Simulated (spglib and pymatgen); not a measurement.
A powder of LaNi2 is cubic.

Simulated powder pattern, Cu Kα, λ = 1.54184 Å (kinematic, ideal powder, no thermal factors, no anomalous dispersion; the 18 strongest lines at most, above 1 %, up to 2θ = 90°):

| 2θ (°) | I/Imax (%) |
|---|---|
| 21.06 | 5.9 |
| 34.73 | 56 |
| 40.97 | 100 |
| 42.88 | 19 |
| 54.76 | 1.6 |
| 62.25 | 20 |
| 66.50 | 30 |
| 73.29 | 23 |
| 77.25 | 1.4 |
| 83.72 | 9.0 |
| 87.56 | 11 |
| 88.84 | 6.1 |

Q: What lattice and cell parameters give these lines?

A: With 1/d² = (h² + k² + l²)/a², the values of sin²θ stand in the ratios 3 : 8 : 11 : 12 : 19 : 24 : 27 : 32 : 35 : 40 : 43 : 44. Centring F, a = b = c = 7.306 Å, α = β = γ = 90.00°. Lines: 21.06° (111), 34.73° (220), 40.97° (311), 42.88° (222), 54.76° (331), 62.25° (422), 66.50° (511)+(333), 73.29° (440), 77.25° (531), 83.72° (620), 87.56° (533), 88.84° (622). The structure behind the pattern has space group Fd-3m, origin choice 1 (No. 227); the lines alone need not fix it.

Coordinates from mp-2708 of the Materials Project (computed, not measured). (spglib and pymatgen; tolerance 0.01 Å.)
